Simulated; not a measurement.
C₂H₆As, doublet, geometry from GFN2-xTB. Base run: HF/STO-3G.

Input for the program:
Input for the program:
```yaml
crystal:
  periodic: [false, false, false]
  atoms:
    - {symbol: C, position_ang: [1.43165747, -0.26662666, 0.83562543]}
    - {symbol: As, position_ang: [0.01549836, 0.11970649, -0.48591476]}
    - {symbol: C, position_ang: [-1.48306720, -0.13045273, 0.77620648]}
    - {symbol: H, position_ang: [1.31454001, -1.27079246, 1.24207516]}
    - {symbol: H, position_ang: [2.41716250, -0.19510628, 0.38106464]}
    - {symbol: H, position_ang: [1.38575203, 0.43815420, 1.66535037]}
    - {symbol: H, position_ang: [-1.47667013, -1.14038904, 1.18517416]}
    - {symbol: H, position_ang: [-2.43831371, 0.03173823, 0.28208196]}
    - {symbol: H, position_ang: [-1.40545812, 0.56855762, 1.60844936]}
basis:
  gaussian:
    orbitals: STO-3G
hamiltonian:
  xc: hf
magnetization: {spin_polarized: true, initial_magnetization: 1}
```

Each row names what was changed in the base input (with any setting that the change needs).

| change | ΔE vs base (kcal/mol) |
|---|---|
| base | 0.000 |
| lower_state_search = off | 0.000 |
| lower_state_search = light | 0.000 |
| point_charge = charge:0.5 position_ang:1.8348, -5.3124, 0.1002 | 0.334 |
| point_charge = charge:1.0 position_ang:1.3598, 5.0798, 0.3479 | -0.170 |
| nuclear_model = gaussian | 4.23 |
| fitting.mean_field = def2-universal-JKFIT | -0.277 |
| lower_state_search = full | 0.000 |
| forces = on | 0.000 |
| point_charge = charge:-1.0 position_ang:3.1035, 1.522, -3.3278 | 1.03 |
| fitting.mean_field = cc-pVTZ-JKFIT | 3.71 |
